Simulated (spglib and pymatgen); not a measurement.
```
CELL_PARAMETERS angstrom
      5.32999     0.00000     0.00000
     -2.66500     4.61591     0.00000
      0.00000     0.00000    10.49920
ATOMIC_POSITIONS crystal
  Li 0.33333 0.66667 0.75000
  Li 0.66667 0.33333 0.25000
  Sr 0.00000 0.00000 0.50000
  Sr 0.00000 0.00000 0.00000
  V  0.66667 0.33333 0.75000
  V  0.33333 0.66667 0.25000
  F  0.64480 0.01460 0.64464
  F  0.35520 0.98540 0.35536
  F  0.98540 0.63020 0.64464
  F  0.01460 0.36980 0.35536
  F  0.36980 0.35520 0.64464
  F  0.63020 0.64480 0.35536
  F  0.98540 0.35520 0.85536
  F  0.01460 0.64480 0.14464
  F  0.36980 0.01460 0.85536
  F  0.63020 0.98540 0.14464
  F  0.64480 0.63020 0.85536
  F  0.35520 0.36980 0.14464
```

**Question.** Compute the reciprocal basis b1, b2, b3 (a_i·b_j = 2π δ_ij).

**Answer.** rows in 1/Å:
```
1.1788  0.6806  0.0000
0.0000  1.3612  0.0000
0.0000  0.0000  0.5984
```

Zone volume 0.9603 Å⁻³.

**Question.** How many irreducible k-points remain of a Γ-centred 12×12×4 mesh, with time reversal?

**Answer.** 69 of 576.

**Question.** Give a standard band path and its points in this reciprocal basis.

**Answer.** Several could match; the one computed here: the path of Hinuma et al. (seekpath, lattice type hP1): Γ–M, M–K, K–Γ, Γ–A, A–L, L–H, H–A, L–M, H–K, K–H_2.

| point | k1 | k2 | k3 |
|---|---|---|---|
| Γ | 0.0000 | 0.0000 | 0.0000 |
| M | 0.5000 | 0.0000 | 0.0000 |
| K | 0.3333 | 0.3333 | 0.0000 |
| A | 0.0000 | 0.0000 | 0.5000 |
| L | 0.5000 | 0.0000 | 0.5000 |
| H | 0.3333 | 0.3333 | 0.5000 |
| H_2 | 0.3333 | 0.3333 | -0.5000 |

Coordinates from mp-1208625 of the Materials Project (computed, not measured). Worked out with spglib and pymatgen to 0.01 Å.
